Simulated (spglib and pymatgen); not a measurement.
Ce(As3Os)4 structure problem

An unreduced description of a crystal follows.

```xyz
17
Lattice="0.2844 -6.7891 -2.9581 -5.3990 3.8913 -3.2608 -4.0241 4.4170 -10.5243" Properties=species:S:1:pos:R:3 pbc="T T T"
As    -7.7469     1.4696   -15.2124
As    -6.9893     2.9716   -12.3977
As    -3.3987    -0.7731    -5.9678
As    -5.4690     3.8329   -10.5491
As    -4.0938     0.7810   -12.0082
As    -4.2758     3.2544    -5.3240
As    -5.8387     2.3688    -7.2244
As    -2.6320     0.7899    -3.1890
As    -0.8273    -5.1379    -4.2986
As    -7.6613     6.1452    -9.7746
As    -3.8252     1.3684    -8.4141
As    -4.4179    -1.3932   -10.7285
Ce    -6.6078     0.8625    -9.9786
Os    -6.7500     4.2570    -8.4995
Os    -8.7620     6.4655   -13.7616
Os    -3.9083    -1.0832    -8.3482
Os    -5.9204     1.1253   -13.6103
```

### Question
Reduce this cell to its standard setting and name the space group.

### Answer
Cubic, point group m-3, Pearson symbol cI34; the primitive cell holds 17 atoms. Sites, in one of the equivalent choices of origin:

Space group Im-3 (No. 204); a = b = c = 8.558 Å, α = β = γ = 90.00°

```
atom  site  symmetry       x       y       z
----  ----  --------  ------  ------  ------
Ce      2a      m-3.  0.0000  0.0000  0.0000
As     24g       m..  0.0000  0.1486  0.3472
Os      8c      .-3.  0.2500  0.2500  0.2500
```

Coordinates from mp-1189855 of the Materials Project (computed, not measured). (spglib and pymatgen; tolerance 0.01 Å.)
